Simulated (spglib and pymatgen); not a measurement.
Space group Pmc2₁ (No. 26); a = 5.1876 Å, b = 6.4341 Å, c = 7.2015 Å, α = β = γ = 90.00°

```csv
atom,site,symmetry,x,y,z
Na,2a,m..,0.0000,0.4822,0.0277
Pr,2b,m..,0.5000,0.1291,0.3278
C,2b,m..,0.5000,0.5809,0.2430
C,2a,m..,0.0000,0.0369,0.9985
O,2a,m..,0.0000,0.1415,0.4153
O,4c,1,0.2874,0.4842,0.2802
O,4c,1,0.2198,0.1257,0.0339
O,2b,m..,0.5000,0.2359,0.6653
```

### Question
List the spots of the zero-order Laue zone for the beam along [210].

### Answer
one of each Friedel pair, out to 0.78 1/Å (kinematic intensities, thin crystal, no double diffraction; above 0.5 % of the strongest):

| hkl | g (1/Å) | d (Å) | I (%) |
|---|---|---|---|
| 002 | 0.278 | 3.601 | 91 |
| 1 -2 0 | 0.366 | 2.734 | 17 |
| 1 -2 1 | 0.391 | 2.556 | 86 |
| 1 -2 -1 | 0.391 | 2.556 | 86 |
| 1 -2 2 | 0.459 | 2.177 | 18 |
| 1 -2 -2 | 0.459 | 2.177 | 18 |
| 1 -2 3 | 0.554 | 1.804 | 47 |
| 1 -2 -3 | 0.554 | 1.804 | 47 |
| 004 | 0.555 | 1.800 | 93 |
| 2 -4 0 | 0.732 | 1.367 | 13 |
| 2 -4 1 | 0.745 | 1.343 | 2.2 |
| 2 -4 -1 | 0.745 | 1.343 | 2.2 |
| 2 -4 2 | 0.782 | 1.278 | 100 |
| 2 -4 -2 | 0.782 | 1.278 | 100 |
| 1 -2 5 | 0.785 | 1.274 | 29 |
| 1 -2 -5 | 0.785 | 1.274 | 29 |

Structure: Materials Project mp-1210097, relaxed with DFT. By spglib and pymatgen, symprec 0.01 Å.
